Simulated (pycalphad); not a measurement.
Phase fractions of Ta-4.42Al (at.%)

Computed with pycalphad from the COST 507 light-alloy database (1999), at 1 atm. No gas phase is included, though pure Al would boil below 2777 °C. The data set is of 1999 and partly superseded. Amounts are mole fractions of atoms. Kinetics are ignored, which matters at the lower temperatures.

| T (°C) | bcc | liquid | SIGMA |
|---|---|---|---|
| 2777 | 0.751 | 0.249 | - |
| 2627 | 0.895 | 0.105 | - |
| 2477 | 0.974 | 0.026 | - |
| 1277 | 1.000 | - | - |
| 1127 | 0.957 | - | 0.043 |
| 977 | 0.921 | - | 0.079 |
| 827 | 0.892 | - | 0.108 |
| 677 | 0.870 | - | 0.130 |
| 527 | 0.854 | - | 0.146 |
| 377 | 0.843 | - | 0.157 |
| 227 | 0.836 | - | 0.164 |

Database names, with the compositions (at.%) that they take in these runs: SIGMA: Ta 73 Al 27.
